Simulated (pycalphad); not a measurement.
# Freezing of Sn-Al alloys with rising Al

Source of the numbers: pycalphad with the COST 507 light-alloy database (1999); pressure 1 atm. The data set is of 1999 and partly superseded. Phase fractions are per mole of atoms.

Scheil-Gulliver runs (no diffusion in the solid, steps of 4 K) beside full equilibrium.

| alloy | liquidus (K) | Scheil, half solid (K) | Scheil, 80 % solid (K) | Scheil, invariant end (K) | liquid left at that end | equilibrium solidus (K) |
|---|---|---|---|---|---|---|
| Sn-1.985Al (wt.%) | 634 | at the invariant end | at the invariant end | 502 | 0.94 | 502 |
| Sn-4.254Al (wt.%) | 713 | at the invariant end | at the invariant end | 502 | 0.85 | 502 |
| Sn-9.945Al (wt.%) | 798 | at the invariant end | at the invariant end | 502 | 0.69 | 502 |
